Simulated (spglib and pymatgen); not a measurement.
# TmBrO in P4/nmm

Space group P4/nmm, origin choice 1 (No. 129); a = b = 3.765 Å, c = 8.517 Å, α = β = γ = 90.00°

```json
[
 {"atom": "Tm", "site": "2c", "symmetry": "4mm", "x": "0.0000", "y": "0.5000", "z": "0.1292"},
 {"atom": "Br", "site": "2c", "symmetry": "4mm", "x": "0.5000", "y": "0.0000", "z": "0.3236"},
 {"atom": "O", "site": "2a", "symmetry": "-4m2", "x": "0.0000", "y": "0.0000", "z": "0.0000"}
]
```

Question: Decompose the zone-centre vibrations into irreducible representations and say which are IR or Raman active.

Answer: Point group 4/mmm, 6 atoms in the primitive cell, 18 modes. Γ = 2A1g + B1g + 3Eg + 3A2u + 3Eu. Acoustic: A2u + Eu. IR active: 2A2u + 2Eu. Raman active: 2A1g + B1g + 3Eg. Silent: none. (Labels as in phonopy's character tables, standard setting.)

Coordinates from mp-754969 of the Materials Project (computed, not measured). (spglib and pymatgen; tolerance 0.01 Å.)
